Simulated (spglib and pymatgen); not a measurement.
Lu$_{4}$Zr$_{3}$O$_{12}$: one structure

Space group P-1 (No. 2); a = 6.250 Å, b = 6.259 Å, c = 6.367 Å, α = 99.64°, β = 99.07°, γ = 99.47°

| atom | site | symmetry | x | y | z |
|---|---|---|---|---|---|
| Lu | 2i | 1 | 0.6085 | 0.3021 | 0.1355 |
| Lu | 2i | 1 | 0.3095 | 0.1366 | 0.6097 |
| Zr | 1a | -1 | 0.0000 | 0.0000 | 0.0000 |
| Zr | 2i | 1 | 0.1477 | 0.6060 | 0.3225 |
| O | 2i | 1 | 0.9604 | 0.3236 | 0.1022 |
| O | 2i | 1 | 0.3172 | 0.0737 | 0.9397 |
| O | 2i | 1 | 0.0831 | 0.9246 | 0.3137 |
| O | 2i | 1 | 0.5840 | 0.1853 | 0.4311 |
| O | 2i | 1 | 0.1745 | 0.4268 | 0.5736 |
| O | 2i | 1 | 0.4162 | 0.5786 | 0.1782 |

**Question.** Treat the ions as point charges Lu +3, Zr +4, O -2: what are the Madelung potentials and the lattice sum per formula unit?

**Answer.** Ewald energy -722.04 eV per Lu4Zr3O12 (-69667 kJ/mol). Potentials: Lu (2i at 0.609, 0.302, 0.135) -32.94 V, Lu (2i at 0.309, 0.137, 0.610) -32.75 V, Zr (1a) -41.60 V, Zr (2i) -41.10 V, O (2i at 0.960, 0.324, 0.102) 23.80 V, O (2i at 0.317, 0.074, 0.940) 22.47 V, O (2i at 0.083, 0.925, 0.314) 23.63 V, O (2i at 0.584, 0.185, 0.431) 22.58 V, O (2i at 0.174, 0.427, 0.574) 23.80 V, O (2i at 0.416, 0.579, 0.178) 22.42 V (zero of potential: the cell average). This is the point-charge term alone, without repulsion, polarisation or covalency.

Structure: Materials Project mp-1222825, relaxed with DFT. Worked out with spglib and pymatgen to 0.01 Å.
